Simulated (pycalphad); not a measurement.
All values are pycalphad results on the COST 507 light-alloy database (1999) (1 atm), not direct measurements. These are 1990s assessments: newer ones move some temperatures and phases. Amounts are mole fractions of atoms.

### Question
Give the equilibrium state of Sn-21.3Al (at.%) at 427 °C.

### Answer
```
T = 700.00 K, P = 101325 Pa, N = 1 mol of atoms
G = -40605 J/mol, H = 20107 J/mol, S = 86.73 J/(mol K)  (SER reference)
chemical potentials (J/mol): Sn -44862, Al -24876
phase             fraction      x(Sn)      x(Al)
LIQUID              0.9225     0.8531     0.1469
FCC_A1              0.0775   0.000687     0.9993
```

### Question
Give the equilibrium state of Sn-21.3Al (at.%) at 77 °C.

### Answer
BCT_A5, fraction 0.788, with 0.08 Al at.%; FCC_A1, fraction 0.212, with >99.99 Al at.%.

FCC_A1 is fcc; BCT_A5 is bct (Sn).
